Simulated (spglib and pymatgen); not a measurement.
Space group Fm-3m (No. 225); a = b = c = 8.047 Å, α = β = γ = 90.00°

| atom | site | symmetry | x | y | z |
|---|---|---|---|---|---|
| Sr | 8c | -43m | 0.2500 | 0.2500 | 0.2500 |
| Nb | 4b | m-3m | 0.5000 | 0.5000 | 0.5000 |
| Fe | 4a | m-3m | 0.0000 | 0.0000 | 0.0000 |
| O | 24e | 4m.m | 0.0000 | 0.0000 | 0.2508 |

### Question
Treat the ions as point charges Sr +2, Nb +5, Fe +3, O -2: what are the Madelung potentials and the lattice sum per formula unit?

### Answer
Ewald energy -361.04 eV per Sr2NbFeO6 (-34835 kJ/mol). Potentials: Sr (8c) -19.28 V, Nb (4b) -50.75 V, Fe (4a) -37.84 V, O (24e) 23.14 V (zero of potential: the cell average). This is the point-charge term alone, without repulsion, polarisation or covalency.

Coordinates from mp-1218741 of the Materials Project (computed, not measured). Analysis: spglib and pymatgen, 0.01 Å.
